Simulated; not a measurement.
DFT, PBE, plane waves, the program's default PAW files: unreconstructed Si(100) slab of 12 layers, 1x1, O adatom, atoms displaced (Si12O), unrelaxed, 13 atoms. Basis and mesh were picked for this test and aren't claimed converged.

```yaml
cell: 3.84, 3.84, 36.54 Å; 90, 90, 90°
distance_to_the_nearest_atom: 2.12 to 2.35 Å
task: single point
k mesh: 6×6×1
hamiltonian.xc: pbe
kind_of_files: paw
scf.occupations.method: fermi_dirac
scf.occupations.width: 0.05 eV
output.forces: true
binding of workers (--pin): off
k-point pools (--kpoint-pools): 1
memory maximum (--max-ram): 8GiB
accuracy: medium (default)
basis.precision: auto (default)
basis.xc_grid: 2 (default)
scf.eigensolver.kind: auto (default)
scf.convergence.dr2_threshold: 1e-07 (default)
scf.lower_state_search: light (default)
k-points after symmetry: 20
bands_at_the_start: 40
electrons: 54
plane waves at Γ: 10603
cutoff (eV): 420
FFT grid: 27×27×250
symmetry_operations: 1
```

Settings of this run: scf.mixing.algorithm = auto, scf.mixing.preconditioner = kerker, scf.algorithm = auto; 4 threads.

```
iteration  dr2 (eV)    Hψ
---------  --------  ----
1            3.54e1  4936
2            3.79e1  1745
3            2.67e0  1084
4           5.68e-1   945
5            2.59e0  1016
6            1.71e0   789
7            1.21e0   716
8            1.06e0   716
9           8.22e-1   716
10          7.41e-1   753
11          2.91e-2   716
12          2.36e-2   948
13          3.18e-2   708
14          2.54e-2   708
15          9.72e-3   720
16          3.74e-3   708
17          2.19e-2   726
18          2.05e-3   708
19          2.69e-3   861
20          7.88e-4   708
21          1.34e-3   713
22          1.30e-4   708
23          1.49e-4   749
24          1.89e-5   727
25          3.26e-6   755
26          5.06e-6   814
27          2.18e-6   708
28          1.73e-7   708
29          1.36e-7  2386
30          2.00e-7   798
31          9.19e-8  2519
```

It converged after 31 SCF iterations.

Question: The cycle is slow. Which setting should be changed?

Answer: One answer among several that fit: scf.mixing.preconditioner = auto (default) (11 SCF iterations) or scf.mixing.preconditioner = ldos (11 SCF iterations), all else kept. The other changes of this size gave: scf.mixing.preconditioner = none (20); scf.mixing.preconditioner = local_kerker (20); scf.mixing.preconditioner = kerker_dos (26); scf.mixing.algorithm = broyden (50). With more settings changed, the fewest of all runs of this system: scf.mixing.preconditioner = auto (default), scf.algorithm = direct_min (8). In that run the program took: scf.mixing.algorithm MSR1, scf.mixing.preconditioner LDOS, scf.eigensolver.kind band_cg, --slots 4. The first change moves the result by: energy under 0.001 meV/atom, forces (largest component) 0.18 meV/Å. Counts are of single runs.

Keys are those of the program.
